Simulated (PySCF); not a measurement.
C2H2, SMILES [C]=C (connectivity only; charge and spin as stated), neutral, multiplicity 1. Atoms are numbered in the order given.

```xyz
4

C      0.0000     0.0000    -0.4747
C      0.0000     0.0000     0.8158
H      0.0000    -0.9401    -1.0233
H      0.0000     0.9401    -1.0233
```
Charge 0, spin multiplicity 1.

The structure is a stationary point at PBE0-D3(BJ)/def2-TZVPD. The isomer is the one that the SMILES or the coordinates give; other isomers of the formula were not compared.

Two levels are set side by side: PBE/pcSseg-2 (PySCF) and KT2/pcSseg-2 (PySCF). GIAO shifts against TMS (¹H), TMS (¹³C) at the same level; non-relativistic, no solvent, atoms listed together averaged. Differences are taken from unrounded values.

| quantity | KT2 |
|---|---|
| δ(¹³C) of C1 (ppm) | 92.4 |
| δ(¹³C) of C2 (ppm) | 522.6 |
| δ(¹H) of H3, H4 (ppm) | 5.35 |

**Question.** What does PBE give, and how far is it from KT2? (Estimate from the structure and the level; the computed values follow.)

**Answer.** 
| quantity | PBE | PBE minus KT2 |
|---|---|---|
| δ(¹³C) of C1 (ppm) | 100.2 | 7.7 |
| δ(¹³C) of C2 (ppm) | 582.2 | 59.6 |
| δ(¹H) of H3, H4 (ppm) | 5.38 | 0.03 |

Rough cost on one machine, each run with all the roots and properties that it gave: KT2 against PBE within a factor of 2.
